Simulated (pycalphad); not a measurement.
Effect of Al content in Mn-Al

Source of the numbers: pycalphad with the COST 507 light-alloy database (1999); pressure 1 atm. The database dates from 1999; later assessments differ in places, in temperatures and in the compounds included. Phase fractions are per mole of atoms. Diffusion is slow at the low end, where real alloys seldom reach equilibrium.

| alloy | liquidus (K) | first solid | solidus (K) | phases at 750 K |
|---|---|---|---|---|
| Mn-16.17Al (wt.%) | 1569 | BCC_A2 | 1560 | CUB_A13 1.00 |
| Mn-26.47Al (wt.%) | 1517 | HCP_A3 | 1479 | CUB_A13 0.95, AL8MN5_D810 0.05 |
| Mn-38.85Al (wt.%) | 1440 | HCP_A3 | 1380 | AL8MN5_D810 1.00 |

Database names, with the compositions (at.%) that they take in these runs: AL8MN5_D810: Al 49-56 Mn 44-51. BCC_A2 is bcc; HCP_A3 is hcp; CUB_A13 is β-Mn. The hcp model here describes the intermediate ε phase of Al-Mn.
